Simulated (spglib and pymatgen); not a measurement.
Rb2TlAgF6: one structure

```cif
data_Ag4F24Rb8Tl4
_chemical_formula_sum 'Rb8 Tl4 Ag4 F24'
_space_group_name_H-M_alt 'Fm-3m'
_space_group_IT_number 225
_space_group_name_Hall '-F 4 2 3'
_cell_length_a 9.22079
_cell_length_b 9.22079
_cell_length_c 9.22079
_cell_angle_alpha 90.000
_cell_angle_beta 90.000
_cell_angle_gamma 90.000
loop_
_atom_site_label
_atom_site_type_symbol
_atom_site_symmetry_multiplicity
_atom_site_Wyckoff_symbol
_atom_site_fract_x
_atom_site_fract_y
_atom_site_fract_z
_atom_site_occupancy
Rb1 Rb 8 c 0.25000 0.25000 0.25000 1
Tl1 Tl 4 a 0.00000 0.00000 0.00000 1
Ag1 Ag 4 b 0.50000 0.50000 0.50000 1
F1 F 24 e 0.00000 0.00000 0.24008 1
```

Task: Treat the ions as point charges Rb +1, Tl +3, Ag +1, F -1: what are the Madelung potentials and the lattice sum per formula unit?

Result: Ewald energy -85.14 eV per Rb2TlAgF6 (-8214 kJ/mol). Potentials: Rb (8c) -8.40 V, Tl (4a) -26.01 V, Ag (4b) -12.78 V, F (24e) 10.44 V (zero of potential: the cell average). This is the point-charge term alone, without repulsion, polarisation or covalency.

Coordinates from mp-1110598 of the Materials Project (computed, not measured). Worked out with spglib and pymatgen to 0.01 Å.
